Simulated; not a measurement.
A set of cells, compared by their band gap.

Cell A: SnWO4 (P2₁3), 24 atoms in the cell; this is a cell whose start was taken from, or built on, an entry of a structure database, and that this text hasn't matched to a measured one; spin state with PBE: run without spin, k-point mesh 5×5×5 on the run's own vectors.
```xyz
24
Lattice="7.6440 0.0000 0.0000 0.0000 7.6440 0.0000 0.0000 0.0000 7.6440" Properties=species:S:1:pos:R:3 pbc="T T T"
Sn     6.2946     6.2946     6.2946
Sn     5.1713     1.3493     2.4726
Sn     2.4726     5.1713     1.3493
Sn     1.3493     2.4726     5.1713
W      1.2892     1.2892     1.2892
W      2.5328     6.3548     5.1112
W      5.1112     2.5328     6.3548
W      6.3548     5.1112     2.5328
O      4.9498     1.7553     0.3228
O      6.5161     5.8887     4.1448
O      1.1278     2.0667     7.3212
O      2.6942     5.5773     3.4992
O      0.3228     4.9498     1.7553
O      4.1448     6.5161     5.8887
O      7.3212     1.1278     2.0667
O      3.4992     2.6942     5.5773
O      1.7553     0.3228     4.9498
O      5.8887     4.1448     6.5161
O      2.0667     7.3212     1.1278
O      5.5773     3.4992     2.6942
O      2.3102     2.3102     2.3102
O      1.5118     5.3337     6.1322
O      6.1322     1.5118     5.3337
O      5.3337     6.1322     1.5118
```

Cell B: SnWO4 (Pnna), 24 atoms in the cell; spin state with PBE: run without spin, k-point mesh 7×6×3 on the run's own vectors.
```xyz
24
Lattice="0.0000 0.0000 5.0941 5.7283 0.0000 0.0000 0.0000 11.8236 0.0000" Properties=species:S:1:pos:R:3 pbc="T T T"
Sn     1.4321     5.9118     1.0717
Sn     4.2962     5.9118     4.0225
Sn     1.4321     0.0000     1.4754
Sn     4.2962     0.0000     3.6187
W      3.7961     8.8677     1.2735
W      1.9322     2.9559     3.8206
W      4.7963     2.9559     1.2735
W      0.9320     8.8677     3.8206
O      3.4097     7.1588     0.5359
O      2.3186     4.6648     4.5583
O      5.1828     4.6648     0.5359
O      0.5455     7.1588     4.5583
O      3.4097    10.5766     2.0112
O      2.3186     1.2470     3.0829
O      5.1828     1.2470     2.0112
O      0.5455    10.5766     3.0829
O      2.0995     9.4112    -0.0134
O      3.6288     2.4124     5.1075
O      0.7646     2.4124    -0.0134
O      4.9637     9.4112     5.1075
O      2.0995     8.3242     2.5605
O      3.6288     3.4994     2.5337
O      0.7646     3.4994     2.5605
O      4.9637     8.3242     2.5337
```

Plane-wave PAW calculations with the program, its PAW set soft_1, cutoff 500 eV. The structures are at rest with PBE; other levels are single points on them. Neutral cells; Fermi-Dirac smearing of at most 0.05 eV in the solids, energies taken to zero width. The lattices are those relaxed with PBE, so at other levels the solids can be strained. Larger cells are relaxed from a start prepared with the learned potential CHGNet, on a coarser mesh till forces fall under 0.03 eV/Å, which some starts already meet. The structures are the rest points that the relaxations reached, not proven lowest. The runs are scalar-relativistic, without spin-orbit coupling. No Hubbard U is applied. A dispersion term ran beside these levels; it doesn't touch the electrons. Gaps are highest filled to lowest empty Kohn-Sham level on the run's k-point mesh, states of defects and surfaces included; edges off the mesh make the true gap smaller, and under 0.08 eV counts as none; a gap is called direct where the least direct separation is within 0.02 eV of it.

### Question
Predict the band gap (eV) of each cell with r2SCAN.

### Answer
```json
[
 {"cell": "A", "r2SCAN": "4.18"},
 {"cell": "B", "r2SCAN": "1.82"}
]
```

With r2SCAN the value of A exceeds that of B by 2.36 eV.
